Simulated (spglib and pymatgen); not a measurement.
Space group C2/m (No. 12); a = 8.723 Å, b = 5.067 Å, c = 12.149 Å, α = γ = 90.00°, β = 90.69°

```
atom  site  symmetry       x       y       z
----  ----  --------  ------  ------  ------
Mg      4i         m  0.1663  0.0000  0.4607
Mg      4i         m  0.1634  0.0000  0.2175
Mg      4i         m  0.4935  0.0000  0.1294
Al      4i         m  0.3227  0.5000  0.1721
Al      2d       2/m  0.0000  0.5000  0.5000
Al      2a       2/m  0.0000  0.0000  0.0000
Cu      4i         m  0.3343  0.0000  0.6626
Cu      4e        -1  0.2500  0.2500  0.0000
Cu      8j         1  0.0837  0.2500  0.6660
```

### Question
Which reflections appear in the electron diffraction pattern down [011]?

### Answer
one of each Friedel pair, out to 0.73 1/Å (kinematic intensities, thin crystal, no double diffraction; above 0.5 % of the strongest):

```json
[
 {"hkl": "1 -1 1", "g (1/Å)": "0.243", "d (Å)": "4.114", "I (%)": "10"},
 {"hkl": "2 -2 2", "g (1/Å)": "0.486", "d (Å)": "2.057", "I (%)": "100"},
 {"hkl": "5 1 -1", "g (1/Å)": "0.611", "d (Å)": "1.637", "I (%)": "2.8"},
 {"hkl": "4 2 -2", "g (1/Å)": "0.626", "d (Å)": "1.599", "I (%)": "2.2"},
 {"hkl": "3 3 -3", "g (1/Å)": "0.726", "d (Å)": "1.377", "I (%)": "16"},
 {"hkl": "3 -3 3", "g (1/Å)": "0.729", "d (Å)": "1.371", "I (%)": "16"}
]
```

Coordinates from mp-1222208 of the Materials Project (computed, not measured). Worked out with spglib and pymatgen to 0.01 Å.
